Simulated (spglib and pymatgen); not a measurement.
Space group R-3m, hexagonal axes (No. 166); a = 3.4024 Å, b = 3.4024 Å, c = 26.0767 Å, α = 90.00°, β = 90.00°, γ = 120.00°

```csv
atom,site,symmetry,x,y,z
In,3a,-3m,0.0000,0.0000,0.0000
Fe,6c,3m,0.0000,0.0000,0.2149
O,6c,3m,0.0000,0.0000,0.2922
O,6c,3m,0.0000,0.0000,0.1294
```

Problem. Do the factor-group analysis of the Γ-point phonons.

Solution. Point group -3m, 7 atoms in the primitive cell, 21 modes. Γ = 3A1g + 3Eg + 4A2u + 4Eu. Acoustic: A2u + Eu. IR active: 3A2u + 3Eu. Raman active: 3A1g + 3Eg. Silent: none. (Labels as in phonopy's character tables, standard setting.)

Coordinates from mp-20693 of the Materials Project (computed, not measured). (spglib and pymatgen; tolerance 0.01 Å.)
